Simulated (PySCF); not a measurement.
Precursor series Nb Cl-OH. Isolated molecules, 0 K electronic values unless said otherwise. One relaxed conformer stands for each flexible species; it need not be the lowest.

The charge on the central atom (Mulliken) from two functionals at the same geometries (BP86-D3(BJ)/def2-SVP), both in PySCF: PBE-D3(BJ)/def2-TZVP and B3LYP-D3(BJ)/def2-TZVP. B3LYP has the VWN-RPA correlation part, as in Gaussian. 

| species | B3LYP-D3(BJ)/def2-TZVP (e) |
|---|---|
| 0 of 5 Cl replaced by OH ([Nb(Cl)5]) | 1.27 |
| 2 of 5 Cl replaced by OH ([Nb(Cl)3(OH)2]) | 1.69 |
| 3 of 5 Cl replaced by OH ([Nb(Cl)2(OH)3]) | 1.68 |
| 4 of 5 Cl replaced by OH | 1.82 |
| 5 of 5 Cl replaced by OH ([Nb(OH)5]) | 1.91 |

Question: What does PBE-D3(BJ)/def2-TZVP give for each?

Answer: 
- 0 of 5 Cl replaced by OH ([Nb(Cl)5]): 1.11
- 2 of 5 Cl replaced by OH ([Nb(Cl)3(OH)2]): 1.50
- 3 of 5 Cl replaced by OH ([Nb(Cl)2(OH)3]): 1.48
- 4 of 5 Cl replaced by OH: 1.59
- 5 of 5 Cl replaced by OH ([Nb(OH)5]): 1.66
Over these rows, drawn at random from the members with no instability flagged (it was tested for open shells, ions and some series alone), PBE minus B3LYP-D3(BJ): mean -0.21 e, from -0.25 e to -0.16 e.
